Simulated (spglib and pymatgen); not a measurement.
## LaAlGe in I4₁md

Space group I4₁md (No. 109); a = 4.3763 Å, b = 4.3763 Å, c = 14.7432 Å, α = 90.00°, β = 90.00°, γ = 90.00°

```
atom  site  symmetry       x       y       z
----  ----  --------  ------  ------  ------
La      4a      2mm.  0.0000  0.0000  0.2502
Al      4a      2mm.  0.0000  0.0000  0.6672
Ge      4a      2mm.  0.0000  0.0000  0.8341
```

Question: List all atoms of the conventional cell.

Answer: 12 atoms, in fractional coordinates:

```json
[
 {"atom": "La", "x": "0.0000", "y": "0.0000", "z": "0.2502"},
 {"atom": "La", "x": "0.0000", "y": "0.5000", "z": "0.5002"},
 {"atom": "La", "x": "0.5000", "y": "0.0000", "z": "0.0002"},
 {"atom": "La", "x": "0.5000", "y": "0.5000", "z": "0.7502"},
 {"atom": "Al", "x": "0.0000", "y": "0.0000", "z": "0.6672"},
 {"atom": "Al", "x": "0.0000", "y": "0.5000", "z": "0.9172"},
 {"atom": "Al", "x": "0.5000", "y": "0.0000", "z": "0.4172"},
 {"atom": "Al", "x": "0.5000", "y": "0.5000", "z": "0.1672"},
 {"atom": "Ge", "x": "0.0000", "y": "0.0000", "z": "0.8341"},
 {"atom": "Ge", "x": "0.0000", "y": "0.5000", "z": "0.0841"},
 {"atom": "Ge", "x": "0.5000", "y": "0.0000", "z": "0.5841"},
 {"atom": "Ge", "x": "0.5000", "y": "0.5000", "z": "0.3341"}
]
```

Structure: Materials Project mp-11511, relaxed with DFT. Worked out with spglib and pymatgen to 0.01 Å.
